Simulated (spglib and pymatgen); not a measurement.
The cell below is in an arbitrary setting: basis, origin, orientation and order of atoms are not standard.

```cif
data_Ga12Sm2
_chemical_formula_sum 'Ga12 Sm2'
_space_group_name_H-M_alt 'P 1'
_space_group_IT_number 1
_cell_length_a 9.64293
_cell_length_b 11.33630
_cell_length_c 5.96033
_cell_angle_alpha 121.720
_cell_angle_beta 51.822
_cell_angle_gamma 148.280
loop_
_space_group_symop_operation_xyz
  'x, y, z'
loop_
_atom_site_label
_atom_site_type_symbol
_atom_site_fract_x
_atom_site_fract_y
_atom_site_fract_z
_atom_site_occupancy
Ga1 Ga 0.15962 0.15428 0.14646 1
Ga2 Ga 0.95444 0.45557 0.85164 1
Ga3 Ga 0.56926 0.25686 0.73682 1
Ga4 Ga 0.46668 0.15428 0.23682 1
Ga5 Ga 0.26220 0.25686 0.64646 1
Ga6 Ga 0.06926 0.75686 0.83940 1
Ga7 Ga 0.27444 0.45557 0.53164 1
Ga8 Ga 0.45444 0.95557 0.35164 1
Ga9 Ga 0.96668 0.65428 0.33940 1
Ga10 Ga 0.77444 0.95557 0.03164 1
Ga11 Ga 0.76220 0.75686 0.54388 1
Ga12 Ga 0.65962 0.65428 0.04388 1
Sm1 Sm 0.11444 0.45557 0.19164 1
Sm2 Sm 0.61444 0.95557 0.69164 1
```

### Question
Find the space group, the conventional cell and the occupied Wyckoff positions.

### Answer
Tetragonal, point group 4/mmm, Pearson symbol tP14; the primitive cell holds 14 atoms. Sites, in one of the equivalent choices of origin:

Space group P4/nbm, origin choice 1 (No. 125); a = b = 5.960 Å, c = 7.580 Å, α = β = γ = 90.00°

```
atom  site  symmetry       x       y       z
----  ----  --------  ------  ------  ------
Sm      2c      -42m  0.0000  0.5000  0.0000
Ga      4g       4..  0.0000  0.0000  0.1600
Ga      8m       ..m  0.1987  0.3013  0.3465
```

Structure: Materials Project mp-1104451, relaxed with DFT. By spglib and pymatgen, symprec 0.01 Å.
